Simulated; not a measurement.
# Which site? a vacancy of O in a frame of glassy nearly rigid 77ZrO2-23SiO2 (mol %) from 1800 K (90 atoms), part 3 of 4

Aim: make a vacancy of O at several sites of a frame of glassy nearly rigid 77ZrO2-23SiO2 (mol %) from 1800 K (90 atoms), relax each, and compare their energies.

Kohn-Sham DFT, PBE, PAW (set soft_1), plane waves.

The cell: 23 Zr, 7 Si and 60 O. The network of bonds at the start is that of the classical potential that made the cell. Sampling is at Γ alone, for a cell whose shortest periodic width is 11 Å.

So far. Step 3 (Relaxation): The relaxation converged after 13 steps, 18.1 eV below its start, with a largest force component of 0.034 eV/Å. Step 5 (Vacancy of O, site O83): The relaxation converged after 22 steps, 1.51 eV below its start, with a largest force component of 0.030 eV/Å.

### 6. Vacancy of O, site O58

The site has 4 bonded neighbours (Zr4) at 2.27 Å on average. 

Input and log are left out; they have the form of those shown for this kind of step.

Run time: 2.5 min. Hardware: 4 threads of Intel Xeon Platinum 8375C at 2.90GHz (Ice Lake), shared host; peak memory 2.9 GiB.

The relaxation converged after 8 steps, 0.168 eV below its start, with a largest force component of 0.048 eV/Å.

The surroundings of the place of the removed atom, after relaxation: 10 atoms, nearest first, with positions taken from that point. Atoms keep their numbers of the cell before the removal, where the removed atom was number 58.

| atom | x | y | z | distance (Å) | bonds |
| --- | --- | --- | --- | --- | --- |
| Zr20 | 0.61 | -1.61 | -1.15 | 2.07 | 6 |
| Zr23 | 1.20 | 1.04 | 1.67 | 2.30 | 5 |
| Zr13 | -1.65 | 1.08 | -1.23 | 2.32 | 5 |
| O37 | -2.39 | -0.27 | 0.32 | 2.42 | 3 |
| Zr4 | -1.13 | -1.08 | 1.91 | 2.47 | 6 |
| O75 | 1.39 | 2.21 | -0.01 | 2.61 | 2 |
| O70 | -0.63 | -2.50 | 0.47 | 2.62 | 3 |
| O38 | -0.32 | -0.27 | -2.60 | 2.63 | 4 |
| O84 | -0.94 | 0.94 | 2.51 | 2.84 | 3 |
| O43 | 0.90 | -0.92 | 2.56 | 2.86 | 4 |

The column of bonds counts only the pairs O-Zr within 2.82 Å, O-Si within 2.08 Å; other neighbours, such as metal atoms beside each other in a compound, aren't counted, and periodic images can show an atom twice.

The largest move is 0.12 Å, by O75.

### 7. Vacancy of O, site O87

The site has 3 bonded neighbours (Zr2Si) at 2.11 Å on average. 

Input and log are left out; they have the form of those shown for this kind of step.

The job ended after 3.1 min (4 threads of Intel Xeon Platinum 8375C at 2.90GHz (Ice Lake), shared host; peak memory 2.9 GiB).

The relaxation converged after 10 steps, 0.801 eV below its start, with a largest force component of 0.027 eV/Å.

The surroundings of the place of the removed atom, after relaxation: 12 atoms, nearest first, with positions taken from that point. Atoms keep their numbers of the cell before the removal, where the removed atom was number 87.

| atom | x | y | z | distance (Å) | bonds |
| --- | --- | --- | --- | --- | --- |
| Si26 | -1.18 | -0.39 | -0.50 | 1.34 | 3 |
| Zr14 | 1.66 | -0.01 | -0.12 | 1.67 | 4 |
| O81 | -1.47 | -1.64 | 0.59 | 2.28 | 3 |
| O89 | 1.48 | -0.31 | 1.83 | 2.37 | 3 |
| O32 | -2.49 | 0.67 | -0.43 | 2.62 | 3 |
| O72 | -1.25 | -1.08 | -2.04 | 2.62 | 3 |
| O44 | 1.55 | 1.65 | -1.58 | 2.76 | 3 |
| Zr16 | -0.27 | -1.24 | 2.60 | 2.89 | 6 |
| O41 | 2.33 | 1.82 | 0.69 | 3.03 | 3 |
| O84 | 2.61 | -1.24 | -1.36 | 3.20 | 3 |
| O90 | -1.35 | 0.34 | 2.97 | 3.28 | 2 |
| O67 | -0.83 | 1.83 | -2.65 | 3.32 | 3 |

The column of bonds counts only the pairs O-Zr within 2.93 Å, O-Si within 2.08 Å; other neighbours, such as metal atoms beside each other in a compound, aren't counted, and periodic images can show an atom twice.

The largest move is 0.32 Å, by Zr14.

### 8. Vacancy of O, site O44

The site has 3 bonded neighbours (ZrSi2) at 1.90 Å on average. 

input.yaml

```yaml
crystal:
  lattice:
    - [10.716, 0.0, 0.0]
    - [0.0, 10.716, 0.0]
    - [0.0, 0.0, 10.716]
  atoms:
    [... atom lines 1 to 40 left out ...]
    - { symbol: O, position: [0.48216, 0.28377, 0.65936] }
    - { symbol: O, position: [0.32886, 0.1363, 0.2335] }
    - { symbol: O, position: [0.66415, 0.81439, 0.4563] }
    - { symbol: O, position: [0.06715, 0.88366, 0.88264] }
    - { symbol: O, position: [0.0192, 0.70837, 0.07623] }
    - { symbol: O, position: [0.32099, 0.81801, 0.7534] }
    - { symbol: O, position: [0.85083, 0.91151, 0.32596] }
    [... atom lines 48 to 89 left out ...]
magnetization:
  spin_polarized: true
kpoints:
  mp_grid: { grid: [1, 1, 1] }
hamiltonian:
  xc: pbe
  pseudopotentials: { kind: paw, paw: { folder: soft_1 } }
scf:
  occupations: { method: fermi_dirac, width: 0.025 }
  lower_state_search: "off"
output:
  forces: true
  eigenvalues: true
relax:
  f_tol: 0.05
  max_steps: 90
```

On the command line:

```console
$ dft run input.yaml --threads 4 --pin off --max-ram 8192MiB --backend cpu --events-out ev --progress --plain --runs-dir out
```

Numbers of over 12 decimals in the logs are rounded to 6 here.

The log of the run:

```text
[...]
Crystal: 89 atoms, lattice volume = 1230.547 Å³
Basis set: ecut = 420 eV, 23871 PW (Γ), exchange–correlation on 144×144×144 points (8 copies of the dense FFT grid, shifted against one another)
Bands: 419, of which v1, the nominal top of the filled ones, is band 329 counted from 1 (328 counted from 0)
Symmetry: 1 space group operations
[...]
k-points: 1
[...]
Starting moments: Σ|m| = 1.8 μB on 3 of 89 sites
[...]
SCF iter   1: F=—  HF=-134310.947765 eV  |F-HF|=—  |Δ(HF+E_count)|=         —  Δρ=3.33e-2 (↑3.32e-2 ↓3.33e-2)  dr2=1.24e2  dr2_m=1.44e-1  M=0.365 μB ∫|m|=0.638 μB  β_m=0.30  ethr=3.10e-3  ⟨swp⟩=6.0  Hψ=2896  notcnv=0  defer=120
[...]
SCF iter   3: F=—  HF=-134288.854436 eV  |F-HF|=—  |Δ(HF+E_count)|=    8.22e0  Δρ=1.21e-2 (↑1.19e-2 ↓1.21e-2)  dr2=1.03e1  dr2_m=5.20e-2  M=0.000 μB ∫|m|=0.217 μB  β_m=0.30  ethr=3.10e-3  ⟨swp⟩=2.0  Hψ=1336  notcnv=0  defer=164
[...]
SCF iter   7: F=—  HF=-134287.122394 eV  |F-HF|=—  |Δ(HF+E_count)|=   3.55e-2  Δρ=9.83e-4 (↑9.09e-4 ↓9.83e-4)  dr2=2.73e-2  dr2_m=3.81e-3  M=0.000 μB ∫|m|=0.078 μB  β_m=0.30  ethr=1.00e-5  ⟨swp⟩=2.5  Hψ=1388  notcnv=0  defer=170
[...]
SCF iter   9: F=—  HF=-134287.158456 eV  |F-HF|=—  |Δ(HF+E_count)|=   2.38e-2  Δρ=1.43e-4 (↑1.43e-4 ↓1.41e-4)  dr2=1.93e-3  dr2_m=3.80e-5  M=0.000 μB ∫|m|=0.009 μB  β_m=0.82  ethr=2.67e-6  ⟨swp⟩=3.0  Hψ=1314  notcnv=0  defer=170
[...]
SCF iter  12: F=-134287.161084 eV  HF=-134287.161096 eV  |F-HF|=1.23e-5  |Δ(HF+E_count)|=   3.57e-5  Δρ=2.57e-5 (↑2.21e-5 ↓2.57e-5)  dr2=2.74e-5  dr2_m=5.66e-7  M=0.000 μB ∫|m|=0.001 μB  β_m=0.76  ethr=9.50e-9  ⟨swp⟩=14.0  Hψ=4292  notcnv=0
SCF iter  13: F=-134287.161098 eV  HF=-134287.161098 eV  |F-HF|=2.68e-7  |Δ(HF+E_count)|=   1.71e-6  Δρ=9.86e-6 (↑9.86e-6 ↓7.42e-6)  dr2=3.16e-6  dr2_m=1.68e-7  M=0.000 μB ∫|m|=0.001 μB  ethr=4.16e-9  ⟨swp⟩=2.5  Hψ=2455  notcnv=0
[...]
SCF 1 converged in 13 iterations: F = -134287.161098 eV  dr2 = 3.16e-6
[...]
relax step   1: F+E_penalty+E_count = -134287.16109795 eV  Δ(F+E_penalty+E_count) = +0.000e0 eV  max|allowed force component| = 1.912e0 eV/Å  Δτ_max = 0.0000 Å  (13 SCF iters, dr2 threshold 6.25e-5 eV, accepted)
[... from here on, the SCF cycles and remarks between the steps are left out ...]
relax step   2: F+E_penalty+E_count = -134287.59252103 eV  Δ(F+E_penalty+E_count) = -4.314e-1 eV  max|allowed force component| = 8.160e-1 eV/Å  Δτ_max = 0.1948 Å  (6 SCF iters, dr2 threshold 1.00e-4 eV, accepted)
relax step   3: F+E_penalty+E_count = -134287.72796282 eV  Δ(F+E_penalty+E_count) = -1.354e-1 eV  max|allowed force component| = 5.179e-1 eV/Å  Δτ_max = 0.1323 Å  (6 SCF iters, dr2 threshold 4.16e-5 eV, accepted)
relax step   4: F+E_penalty+E_count = -134287.80681957 eV  Δ(F+E_penalty+E_count) = -7.886e-2 eV  max|allowed force component| = 4.525e-1 eV/Å  Δτ_max = 0.0543 Å  (6 SCF iters, dr2 threshold 4.88e-5 eV, accepted)
relax step   5: F+E_penalty+E_count = -134287.89163990 eV  Δ(F+E_penalty+E_count) = -8.482e-2 eV  max|allowed force component| = 3.263e-1 eV/Å  Δτ_max = 0.1437 Å  (6 SCF iters, dr2 threshold 8.25e-5 eV, accepted)
relax step   6: F+E_penalty+E_count = -134287.92987639 eV  Δ(F+E_penalty+E_count) = -3.824e-2 eV  max|allowed force component| = 3.154e-1 eV/Å  Δτ_max = 0.0789 Å  (6 SCF iters, dr2 threshold 5.54e-5 eV, accepted)
relax step   7: F+E_penalty+E_count = -134287.96095966 eV  Δ(F+E_penalty+E_count) = -3.108e-2 eV  max|allowed force component| = 2.219e-1 eV/Å  Δτ_max = 0.2000 Å  (7 SCF iters, dr2 threshold 5.17e-5 eV, accepted)
relax step   8: F+E_penalty+E_count = -134287.99185555 eV  Δ(F+E_penalty+E_count) = -3.090e-2 eV  max|allowed force component| = 1.732e-1 eV/Å  Δτ_max = 0.0629 Å  (6 SCF iters, dr2 threshold 2.44e-5 eV, accepted)
relax step   9: F+E_penalty+E_count = -134287.99110712 eV  Δ(F+E_penalty+E_count) = +7.484e-4 eV  max|allowed force component| = 4.404e-1 eV/Å  Δτ_max = 0.2000 Å  (7 SCF iters, dr2 threshold 1.48e-5 eV, rejected (line search))
relax step  10: F+E_penalty+E_count = -134288.01048769 eV  Δ(F+E_penalty+E_count) = -1.863e-2 eV  max|allowed force component| = 1.115e-1 eV/Å  Δτ_max = 0.0976 Å  (9 SCF iters, accepted)
relax step  11: F+E_penalty+E_count = -134288.01407749 eV  Δ(F+E_penalty+E_count) = -3.590e-3 eV  max|allowed force component| = 2.063e-1 eV/Å  Δτ_max = 0.0729 Å  (7 SCF iters, dr2 threshold 5.15e-6 eV, accepted)
relax step  12: F+E_penalty+E_count = -134288.01730648 eV  Δ(F+E_penalty+E_count) = -3.229e-3 eV  max|allowed force component| = 2.619e-1 eV/Å  Δτ_max = 0.1500 Å  (7 SCF iters, dr2 threshold 1.76e-5 eV, accepted)
relax step  13: F+E_penalty+E_count = -134288.02714604 eV  Δ(F+E_penalty+E_count) = -9.840e-3 eV  max|allowed force component| = 1.306e-1 eV/Å  Δτ_max = 0.0599 Å  (6 SCF iters, dr2 threshold 6.86e-5 eV, accepted)
relax step  14: F+E_penalty+E_count = -134288.04569977 eV  Δ(F+E_penalty+E_count) = -1.855e-2 eV  max|allowed force component| = 3.301e-1 eV/Å  Δτ_max = 0.2000 Å  (9 SCF iters, dr2 threshold 4.24e-6 eV, accepted)
relax step  15: F+E_penalty+E_count = -134288.06189552 eV  Δ(F+E_penalty+E_count) = -1.620e-2 eV  max|allowed force component| = 2.655e-1 eV/Å  Δτ_max = 0.0837 Å  (6 SCF iters, dr2 threshold 2.71e-5 eV, accepted)
relax step  16: F+E_penalty+E_count = -134288.07006514 eV  Δ(F+E_penalty+E_count) = -8.170e-3 eV  max|allowed force component| = 2.185e-1 eV/Å  Δτ_max = 0.0589 Å  (6 SCF iters, dr2 threshold 4.56e-5 eV, accepted)
relax step  17: F+E_penalty+E_count = -134288.06823776 eV  Δ(F+E_penalty+E_count) = +1.827e-3 eV  max|allowed force component| = 5.262e-1 eV/Å  Δτ_max = 0.2000 Å  (7 SCF iters, dr2 threshold 3.09e-5 eV, rejected (line search))
relax step  18: F+E_penalty+E_count = -134288.10392399 eV  Δ(F+E_penalty+E_count) = -3.386e-2 eV  max|allowed force component| = 6.889e-2 eV/Å  Δτ_max = 0.0999 Å  (9 SCF iters, accepted)
relax step  19: F+E_penalty+E_count = -134288.11056477 eV  Δ(F+E_penalty+E_count) = -6.641e-3 eV  max|allowed force component| = 2.176e-1 eV/Å  Δτ_max = 0.0983 Å  (9 SCF iters, accepted)
relax step  20: F+E_penalty+E_count = -134288.12097401 eV  Δ(F+E_penalty+E_count) = -1.041e-2 eV  max|allowed force component| = 1.906e-1 eV/Å  Δτ_max = 0.0320 Å  (6 SCF iters, dr2 threshold 4.70e-6 eV, accepted)
relax step  21: F+E_penalty+E_count = -134288.17015606 eV  Δ(F+E_penalty+E_count) = -4.918e-2 eV  max|allowed force component| = 2.775e-1 eV/Å  Δτ_max = 0.2000 Å  (7 SCF iters, dr2 threshold 2.79e-5 eV, accepted)
relax step  22: F+E_penalty+E_count = -134288.22881335 eV  Δ(F+E_penalty+E_count) = -5.866e-2 eV  max|allowed force component| = 4.037e-1 eV/Å  Δτ_max = 0.1961 Å  (6 SCF iters, dr2 threshold 5.91e-5 eV, accepted)
relax step  23: F+E_penalty+E_count = -134288.19969840 eV  Δ(F+E_penalty+E_count) = +2.911e-2 eV  max|allowed force component| = 7.483e-1 eV/Å  Δτ_max = 0.1982 Å  (6 SCF iters, dr2 threshold 1.00e-4 eV, rejected (line search))
relax step  24: F+E_penalty+E_count = -134288.33327793 eV  Δ(F+E_penalty+E_count) = -1.045e-1 eV  max|allowed force component| = 1.820e-1 eV/Å  Δτ_max = 0.0991 Å  (9 SCF iters, accepted)
relax step  25: F+E_penalty+E_count = -134288.39612003 eV  Δ(F+E_penalty+E_count) = -6.284e-2 eV  max|allowed force component| = 2.616e-1 eV/Å  Δτ_max = 0.1000 Å  (7 SCF iters, dr2 threshold 6.74e-6 eV, accepted)
relax step  26: F+E_penalty+E_count = -134288.43350207 eV  Δ(F+E_penalty+E_count) = -3.738e-2 eV  max|allowed force component| = 4.836e-1 eV/Å  Δτ_max = 0.1457 Å  (7 SCF iters, dr2 threshold 1.39e-5 eV, accepted)
relax step  27: F+E_penalty+E_count = -134288.55197963 eV  Δ(F+E_penalty+E_count) = -1.185e-1 eV  max|allowed force component| = 3.960e-1 eV/Å  Δτ_max = 0.2000 Å  (7 SCF iters, dr2 threshold 1.00e-4 eV, accepted)
relax step  28: F+E_penalty+E_count = -134288.57051471 eV  Δ(F+E_penalty+E_count) = -1.854e-2 eV  max|allowed force component| = 2.539e-1 eV/Å  Δτ_max = 0.0586 Å  (6 SCF iters, dr2 threshold 1.00e-4 eV, accepted)
relax step  29: F+E_penalty+E_count = -134288.56287084 eV  Δ(F+E_penalty+E_count) = +7.644e-3 eV  max|allowed force component| = 3.262e-1 eV/Å  Δτ_max = 0.2000 Å  (7 SCF iters, dr2 threshold 2.65e-5 eV, rejected (line search))
relax step  30: F+E_penalty+E_count = -134288.60838877 eV  Δ(F+E_penalty+E_count) = -3.787e-2 eV  max|allowed force component| = 1.318e-1 eV/Å  Δτ_max = 0.0984 Å  (10 SCF iters, accepted)
relax step  31: F+E_penalty+E_count = -134288.62582040 eV  Δ(F+E_penalty+E_count) = -1.743e-2 eV  max|allowed force component| = 1.085e-1 eV/Å  Δτ_max = 0.1000 Å  (7 SCF iters, dr2 threshold 4.69e-6 eV, accepted)
relax step  32: F+E_penalty+E_count = -134288.63722490 eV  Δ(F+E_penalty+E_count) = -1.140e-2 eV  max|allowed force component| = 1.668e-1 eV/Å  Δτ_max = 0.0826 Å  (7 SCF iters, dr2 threshold 3.18e-6 eV, accepted)
relax step  33: F+E_penalty+E_count = -134288.66344771 eV  Δ(F+E_penalty+E_count) = -2.622e-2 eV  max|allowed force component| = 2.832e-1 eV/Å  Δτ_max = 0.1919 Å  (7 SCF iters, dr2 threshold 1.89e-5 eV, accepted)
relax step  34: F+E_penalty+E_count = -134288.78053467 eV  Δ(F+E_penalty+E_count) = -1.171e-1 eV  max|allowed force component| = 2.491e-1 eV/Å  Δτ_max = 0.2000 Å  (6 SCF iters, dr2 threshold 8.02e-5 eV, accepted)
relax step  35: F+E_penalty+E_count = -134288.83936111 eV  Δ(F+E_penalty+E_count) = -5.883e-2 eV  max|allowed force component| = 1.878e-1 eV/Å  Δτ_max = 0.1577 Å  (7 SCF iters, dr2 threshold 4.80e-5 eV, accepted)
relax step  36: F+E_penalty+E_count = -134288.86016807 eV  Δ(F+E_penalty+E_count) = -2.081e-2 eV  max|allowed force component| = 1.244e-1 eV/Å  Δτ_max = 0.0564 Å  (6 SCF iters, dr2 threshold 2.01e-5 eV, accepted)
relax step  37: F+E_penalty+E_count = -134288.86654039 eV  Δ(F+E_penalty+E_count) = -6.372e-3 eV  max|allowed force component| = 7.740e-2 eV/Å  Δτ_max = 0.0358 Å  (6 SCF iters, dr2 threshold 6.78e-6 eV, accepted)
relax step  38: F+E_penalty+E_count = -134288.86823230 eV  Δ(F+E_penalty+E_count) = -1.692e-3 eV  max|allowed force component| = 3.285e-2 eV/Å  Δτ_max = 0.0285 Å  (9 SCF iters, accepted)
SCF converged after 9 iterations
Magnetization: 0.0000 μB (329.0000 up, 329.0000 down)
Absolute magnetization: 0.0000 μB (∫|ρ↑−ρ↓|, with the PAW one-centre terms)
[...]
Per-site moments (μB) at R_I (Å): [(-1.2908193067276664e-10, 0.826780), (3.752416165296193e-9, 0.803854), (-2.2041656516649464e-9, 0.810244), (-1.8397718511547174e-9, 0.860252), (1.0146144806653196e-8, 0.821286), [...]
Free energy (F): -134288.868232 eV
[...]
Internal energy: -134288.868232 eV  (E = F + TS)
E sigma→0 (E₀):  -134288.868232 eV
Fermi energy:    8.649516 eV
[...]
Σ components = -134288.868232   (vs F -134288.868232, Δ=0.00e0)
--- Forces (eV/Å), atoms counted from 1 ---
  atom   1  Zr    -0.00567429    -0.00867378    -0.00324032
  atom   2  Zr    -0.03285010    -0.00647535     0.00257754
  atom   3  Zr     0.00149007     0.01762307    -0.01739841
  atom   4  Zr     0.00940419     0.00433651     0.00203651
[...]
atom  89  O      0.00100234     0.00195990    -0.00335388
  max |Σ_I F_I| component: 3.97e-5 eV/Å
--- Band table (eV) ---
[...]
--- Relaxed structure (38 steps of the walk, 34 accepted, 0 SCFs on fresh bases) ---
  F+E_penalty+E_count = -134288.86823230 eV   max|allowed force component| = 3.285e-2 eV/Å
  atoms:
    - { symbol: Zr, position: [0.170748, 0.824615, 0.306533] }
    - { symbol: Zr, position: [1.003392, 0.341256, 0.424647] }
    - { symbol: Zr, position: [0.327070, 0.652714, 0.606851] }
    - { symbol: Zr, position: [0.473623, 0.806744, 0.384373] }
[...]
- { symbol: O, position: [0.134937, 0.121423, 0.867939] }
```

The job ended after 10 min (4 threads of Intel Xeon Platinum 8375C at 2.90GHz (Ice Lake), shared host; peak memory 2.9 GiB).

The relaxation converged after 38 steps, 1.71 eV below its start, with a largest force component of 0.033 eV/Å.

[end of part 3 of 4]

[Logs are printed without paths, hosts, clocks, repeated set-up lines and the standing remarks that a program may print on its own settings, such as how far it seeks lower states.]

[Hosts, paths, dates, database ids (printed as entryN), source tags and the programs' standing remarks are cut or masked in the printed files.]
